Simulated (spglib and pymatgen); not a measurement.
**Sr2Co2O5 in Pnma**

```cif
data_Co8O20Sr8
_chemical_formula_sum 'Sr8 Co8 O20'
_space_group_name_H-M_alt 'Pnma'
_space_group_IT_number 62
_space_group_name_Hall '-P 2ac 2n'
_cell_length_a 5.32966
_cell_length_b 16.23484
_cell_length_c 5.40814
_cell_angle_alpha 90.000
_cell_angle_beta 90.000
_cell_angle_gamma 90.000
loop_
_atom_site_label
_atom_site_type_symbol
_atom_site_symmetry_multiplicity
_atom_site_Wyckoff_symbol
_atom_site_fract_x
_atom_site_fract_y
_atom_site_fract_z
_atom_site_occupancy
Sr1 Sr 8 d 0.00073 0.61116 0.49230 1
Co1 Co 4 c 0.46315 0.25000 0.43788 1
Co2 Co 4 a 0.00000 0.00000 0.00000 1
O1 O 4 c 0.10560 0.25000 0.38769 1
O2 O 8 d 0.25088 0.00296 0.24890 1
O3 O 8 d 0.00856 0.14263 0.97564 1
```

### Question
Do the factor-group analysis of the Γ-point phonons.

### Answer
Point group mmm, 36 atoms in the primitive cell, 108 modes. Γ = 13Ag + 11B1g + 13B2g + 11B3g + 14Au + 16B1u + 14B2u + 16B3u. Acoustic: B1u + B2u + B3u. IR active: 15B1u + 13B2u + 15B3u. Raman active: 13Ag + 11B1g + 13B2g + 11B3g. Silent: 14Au. (Labels as in phonopy's character tables, standard setting.)

Structure: Materials Project mp-645208, relaxed with DFT. Worked out with spglib and pymatgen to 0.01 Å.
